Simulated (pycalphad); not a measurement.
## Phase fractions of Al-12.93Sn-2.87Zn (at.%)

Computed with pycalphad from the COST 507 light-alloy database (1999), at 1 atm. The database dates from 1999; later assessments differ in places, in temperatures and in the compounds included. Phase fractions are per mole of atoms.

```tsv
T (K)	LIQUID	FCC_A1	BCT_A5	HCP_ZN
900	1.000	-	-	-
860	0.666	0.334	-	-
820	0.266	0.734	-	-
780	0.205	0.795	-	-
740	0.179	0.821	-	-
700	0.165	0.835	-	-
660	0.156	0.844	-	-
620	?	?	-	-
580	0.146	0.854	-	-
540	0.143	0.857	-	-
500	0.140	0.860	-	-
460	-	0.869	0.131	-
420	-	?	0.130	-
380	-	0.859	0.130	0.011
```

Q: Fill in the missing entries.

A: 
- 620, LIQUID: 0.150
- 620, FCC_A1: 0.850
- 420, FCC_A1: 0.870

FCC_A1 is fcc; HCP_ZN is hcp (Zn); BCT_A5 is bct (Sn).
